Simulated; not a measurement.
# VS2: electronic free energy of the static lattice less the lowest against volume, fitted and tested on a withheld row

System: VS2, 1 V and 2 S in the cell, space group P-3m1. From the study “VS2: exchange against strain, a fit and a prediction”.

Method: PBEsol with U = 3.2 eV on V d; plane-wave spin-polarised DFT, collinear, PAW, exchange couplings from one run's states; PAW set soft_1. Settings shared by all rows: cutoff 420 eV, 10×10×6 k-mesh, Fermi-Dirac occupations, smearing width 0.05 eV, search for lower states off, 10×10×6 mesh for the sums, bands up to c26, PAW set soft 1, starting moments 1.2 0 0 μB. The run is spin-polarised, with a total moment of 1.08 μB a cell. The program's warnings: filled band counts differ across k points and symmetry narrowed by occupation matrices. In 4 of the 7 runs the program gave no Tyablikov temperature (mean unsettled and unstable interpolation).

Each row is one run; the cell is scaled evenly and the fractional positions agree within 0.0002.

Computed values, one withheld (times on 4 threads of Arm Neoverse V2, shared host):

| volume (Å³/atom) | electronic free energy of the static lattice less the lowest (meV/atom) | time |
| --- | --- | --- |
| 16.2 | 106.8 | 3.6 min |
| 17.234 | 29.6 | 3 min |
| 17.766 | 9.3 | 3.3 min |
| 18.31 | 0.0 | 3.3 min |
| 18.865 | ? | 3.7 min |
| 19.431 | 10.6 | 3.9 min |
| 20.597 | 54.3 | 4.5 min |

Fit the rows given and predict the electronic free energy of the static lattice less the lowest at volume = 18.865 Å³/atom.

**Law.** Energy against volume follows the Birch–Murnaghan form, which is a polynomial in the Eulerian strain: third order, a cubic in t = (V/18.31)^(−2/3) − 1. In symbols, E = c0 + c1 t + c2 t² + c3 t³, with electronic free energy of the static lattice less the lowest in meV/atom.

**Fit.** Least squares on 6 rows gives c0 = 0.063406, c1 = 207.673, c2 = 12296.7 and c3 = 239.495.

| volume (Å³/atom) | t | computed | fit | computed − fit |
| --- | --- | --- | --- | --- |
| 16.2 | 0.085048 | 106.8 | 106.82 | -0.02 |
| 17.234 | 0.041202 | 29.6 | 29.51 | 0.09 |
| 17.766 | 0.020311 | 9.3 | 9.36 | -0.06 |
| 18.31 | 0 | 0.0 | 0.06 | -0.06 |
| 19.431 | -0.038841 | 10.6 | 10.53 | 0.07 |
| 20.597 | -0.075466 | 54.3 | 54.32 | -0.02 |

The slope vanishes at t = -0.008446, so the minimum lies at V = 18.31 × (1 + t)^(−3/2) = 18.54 Å³/atom. There B = V d²E/dV² = (4/9)(1 + t)² (d²E/dt²) / V = 92.8 GPa.

Shape and fractional positions are held, so this modulus can lie above that of a cell free to relax.

**Prediction.** At volume = 18.865 Å³/atom, t = -0.01971, so the law predicts 0.75 meV/atom. The computed value is 0.7 meV/atom, within one unit of its last digit of the prediction. The row lies between fitted rows, so this is an interpolation. The miss is of the size of the rounding of the printed values.

[Hosts, paths, dates, database ids (printed as entryN), source tags and the programs' standing remarks are cut or masked in the printed files.]

[Where a cell is said to come from a database of computed structures, the database is the Materials Project.]
